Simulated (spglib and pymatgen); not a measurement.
Simulated powder pattern, Cu Kα1, λ = 1.54056 Å (kinematic, ideal powder, no thermal factors, no anomalous dispersion; the 14 strongest lines at most, above 1 %, up to 2θ = 90°):

```csv
2θ (°),I/Imax (%)
20.49,13
31.70,58
36.11,36
38.04,100
38.25,29
41.68,12
42.45,9.5
45.80,9.9
56.46,11
59.37,19
60.71,26
66.07,15
66.21,19
81.36,9.8
```

Problem. Pick the candidate that matches the pattern.
(A) EuSn2Ir, Cmcm (No. 63), a = 4.3838 Å, b = 11.2563 Å, c = 7.5618 Å, α = β = γ = 90.00°
(B) YGaIr, Pnma (No. 62), a = 6.8324 Å, b = 4.3112 Å, c = 7.7252 Å, α = β = γ = 90.00°
(C) Eu2Ga3Ir, P6₃/mmc (No. 194), a = b = 5.6409 Å, c = 8.6603 Å, α = β = 90.00°, γ = 120.00°
(D) Ho3Ga8Ir3, Immm (No. 71), a = 4.1943 Å, b = 9.9037 Å, c = 12.2251 Å, α = β = γ = 90.00°

Solution. C, Eu2Ga3Ir, P6₃/mmc (No. 194), a = b = 5.6409 Å, c = 8.6603 Å, α = β = 90.00°, γ = 120.00°

Other candidates: Ho3Ga8Ir3, DFT-relaxed, Materials Project mp-1104277; EuSn2Ir, DFT-relaxed, Materials Project mp-22742; YGaIr, DFT-relaxed, Materials Project mp-1103280.

Coordinates from mp-609413 of the Materials Project (computed, not measured). Analysis: spglib and pymatgen, 0.01 Å.
